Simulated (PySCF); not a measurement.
Gas-phase reaction: SnH3F + 2 HF = SnHF3 + 2 H2

Method: PySCF energies plus ideal-gas RRHO corrections (1 bar). † marks an energy on the PBE0/def2-TZVP geometry and frequencies; other levels use their own. MP2 and CCSD(T) freeze the core. All species are closed-shell singlets. B3LYP is the form with VWN-RPA correlation. Sn: scalar-relativistic def2 core potential, no spin-orbit coupling. SnH3F, SnHF3: computed as isolated molecules; such fragments, hydroxides, amides, oligomers or adducts are transient or little studied in the gas. MP2 isn't extrapolated to the basis-set limit; its ΔH°(298 K) is -94.7 kJ in def2-SVP and -82.8 kJ in def2-TZVPP. CCSD(T) isn't extrapolated to the basis-set limit; its ΔH°(298 K) is -78.3 kJ in def2-SVP and -75.2 kJ in def2-TZVPP. The harmonic model lacks anharmonicity and excited electronic states, which grow with temperature; levels with a mode under 35 cm⁻¹ are left out.

| level | ΔE electronic, kJ | ΔH°(298 K), kJ | ΔS°(298 K), J/K | ΔG°(1000 K), kJ |
|---|---|---|---|---|
| B3LYP/def2-TZVP† | -84 | -101 | -39 | -71 |
| CCSD(T)/def2-SVP† | -61 | -78 | -39 | -48 |
| HF/def2-TZVP† | -64 | -81 | -39 | -51 |
| MP2/def2-TZVPP† | -66 | -83 | -39 | -53 |
| PBE/def2-SVP | -89 | -104 | -36 | -77 |
| PBE0/def2-QZVP† | -58 | -75 | -39 | -45 |
| PBE0/def2-SVP† | -51 | -68 | -39 | -38 |
| LDA/def2-TZVP† | -62 | -78 | -39 | -48 |
| ωB97M-V/def2-TZVP† | -81 | -98 | -39 | -67 |
| ωB97X-V/def2-TZVP† | -88 | -105 | -39 | -75 |
ΔH° is lowest at ωB97X-V/def2-TZVP† and highest at PBE0/def2-SVP†. No reference value is set beside these.
